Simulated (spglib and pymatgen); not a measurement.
Film: Ba5Ga5Sn, P-6m2 (No. 187), a = b = 6.0122 Å, c = 11.0489 Å, α = β = 90.00°, γ = 120.00°.

Substrate: Cu, Fm-3m (No. 225), a = b = c = 3.5774 Å, α = β = γ = 90.00°; face (001).

Find a small coincidence cell for low-index faces of Ba5Ga5Sn on Cu (001), and its misfit.

This is not unique; one that fits is lattice matching after Zur and McGill, cells up to 250 Å², about 3 % in length and 1 % in angle, strain as put on the film; geometry alone, chemistry at the interface ignored.

| film face | film meshes | substrate meshes | area (Å²) | side 1 (Å) | side 2 (Å) | angle (°) | strain 1 (%) | strain 2 (%) |
|---|---|---|---|---|---|---|---|---|
| (001) | 5 | 24 | 153.6 | 10.12 | 16.00 | 71.6 | -2.8 | +0.6 |
| (100) | 3 | 30 | 192.0 | 10.73 | 17.89 | 90.0 | -2.9 | -0.8 |
| (110) | 1 | 18 | 115.2 | 10.73 | 10.73 | 90.0 | +3.1 | -2.9 |
| (101) | none | – | – | – | – | – | – | – |

Cu: The structure is the DFT-relaxed one (GGA, GGA+U or r2SCAN) of Materials Project entry mp-30.

Structure: Materials Project mp-568967, relaxed with DFT. Worked out with spglib and pymatgen to 0.01 Å.
